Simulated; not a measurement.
Consider the energy of the free Cu(111) sheet (cell A) over Cu (fcc, Fm-3m). Reaction: 2 Cu (fcc) → cell A. A negative value means that the right-hand side lies lower. The value is per atom of the right-hand side.

Cell A: a sheet of composition Cu2 laid out as a (111) plane of Cu (fcc, Fm-3m), 2 atoms, hexagonal cell of 2.57 Å (5.7 Å²), symmetry P-3m1, 2.1 Å thick under 16 Å of vacuum, in-plane vectors held at the crystal's; planes from bottom to top: Cu × 2; all atoms within 0.5 Å of the crystal's sites, so no reconstruction; a model cell; spin state with PBE: run without spin, k-point mesh 21×21×1.
```
Cu
1.0
    2.56607     0.00000     0.00000
    1.28304     2.22228     0.00000
    0.00000     0.00000    18.09519
Cu
2
Direct
  0.66667   0.66667   0.44303
  0.00000   0.00000   0.55697
```

Reference: Cu (fcc, Fm-3m), 1 atom in the cell, a perfect crystal on lattice vectors that match the other cells'; spin state with PBE: run without spin, k-point mesh 21×21×22 on the run's own vectors.

Plane-wave PAW calculations with the program, its PAW set soft_1, cutoff 420 eV, 500 eV for r2SCAN. The structures are at rest with PBE, within the held lattices; other levels are single points on them. Neutral cells; Fermi-Dirac smearing of at most 0.10 eV in the solids, energies taken to zero width. The lattices are those relaxed with PBE or held as stated, so at other levels the solids can be strained, which adds to the spread. A dispersion term (D3(BJ), or D4 for r2SCAN) was computed beside these levels and is taken off wherever the name lacks it. Nuclei at rest; no vibrational terms. Cell A has symmetry P-3m1 and got no random move, so less symmetric positions, which may lie lower, weren't tried.

Predict the value from r2SCAN.

561 meV/atom, for 2 Cu (fcc) → cell A.

What do the other levels give, and how wide is the spread?


```csv
Method,value (meV/atom),less r2SCAN
PBE,472,-89
```

The levels span 89 meV/atom, from PBE (472) to r2SCAN (561).
